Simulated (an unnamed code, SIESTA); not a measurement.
**Code comparison for YIn3 (P1, 4 atoms in the cell)**

Self-consistent single point.

```yaml
crystal:
  lattice:
    - [4.62564, 0.00000, 0.00000]
    - [0.00000, 4.62564, 0.00000]
    - [0.00000, 0.00000, 4.62564]
  atoms:
    - { symbol: Y, position: [0.99425, 0.99579, 0.00344] }
    - { symbol: In, position: [0.99968, 0.49795, 0.49194] }
    - { symbol: In, position: [0.50436, 0.00722, 0.51319] }
    - { symbol: In, position: [0.50171, 0.49904, 0.99144] }
```

Shared settings, as the unnamed code writes them: kpoints.mp_grid.grid = 4 4 4; magnetization.spin_orbit = true; scf.occupations.method = fermi_dirac; scf.occupations.width = 0.1 eV. Potentials and cutoffs stand in the table.

```csv
code,model,pressure (GPa),largest force (eV/Å),cutoff
SIESTA,"GGA PBEsol with spin-orbit coupling, numerical atomic orbitals DZP, PseudoDojo PBEsol fully relativistic norm-conserving potentials (rewritten from UPF to PSML)",–,0.326,grid 350 Ry
unnamed code,"PBEsol with spin-orbit coupling, PAW files made with PBE",-1.91,0.300,default
```

Size of the force on each atom (eV/Å): Sizes of forces hide their directions.

| code | Y1 | In2 | In3 | In4 |
|---|---|---|---|---|
| SIESTA | 0.233 | 0.134 | 0.326 | 0.189 |
| unnamed code | 0.231 | 0.124 | 0.300 | 0.177 |

A dash marks a value that a program does not give, or that is left out as unsure.

The spread over the programs that give each value: largest force within 0.026 eV/Å.

SIESTA uses small atom-centred bases, whose incompleteness enters pressures, forces and empty levels differently from a plane-wave cutoff.

The shared mesh is coarse (it stands for a supercell whose shortest vector is 19 Å), so the values are not converged in it.

The starting cell comes from a database of computed structures (which also holds hypothetical and non-ambient phases and stackings), without a prior relaxation at this level. Its atoms were displaced at random from the sites of space group no. 221.

Left out of this page: Elk (not drawn, or without a comparable value).

Keys are those of the unnamed code.
